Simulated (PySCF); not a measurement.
Gas-phase reaction: 2 N + trisilylamine = 3 H₂SiNH

Method: PySCF energies plus ideal-gas RRHO corrections (1 bar). † marks an energy on the PBE0/def2-TZVP geometry and frequencies; other levels use their own. MP2 freezes the core. 6-31G* has spherical d functions here. Open shells (unrestricted): N (multiplicity 4); the rest are closed-shell singlets. B3LYP is the form with VWN-RPA correlation. H₂SiNH: computed as isolated molecules; such fragments, hydroxides, amides, oligomers or adducts are transient or little studied in the gas. MP2 isn't extrapolated to the basis-set limit; its ΔH°(298 K) is -268.2 kJ in def2-SVP and -361.7 kJ in def2-TZVPP. The harmonic model lacks anharmonicity and excited electronic states, which grow with temperature; levels with a mode under 35 cm⁻¹ are left out. Internal rotation in trisilylamine is treated as a harmonic vibration of one conformer, which makes the entropy rough.

```csv
level,"ΔE electronic, kJ","ΔH°(298 K), kJ","ΔS°(298 K), J/K","ΔG°(2500 K), kJ"
B3LYP/6-31G*,-360,-348,61,-423
B3LYP/def2-TZVP†,-421,-407,64,-489
MP2/def2-SVP†,-282,-268,64,-350
MP2/def2-TZVPP†,-376,-362,64,-443
PBE0/def2-TZVP,-376,-362,64,-444
ωB97M-V/def2-TZVP†,-374,-360,64,-442
```
ΔH° is lowest at B3LYP/def2-TZVP† and highest at MP2/def2-SVP†. No reference value is set beside these.
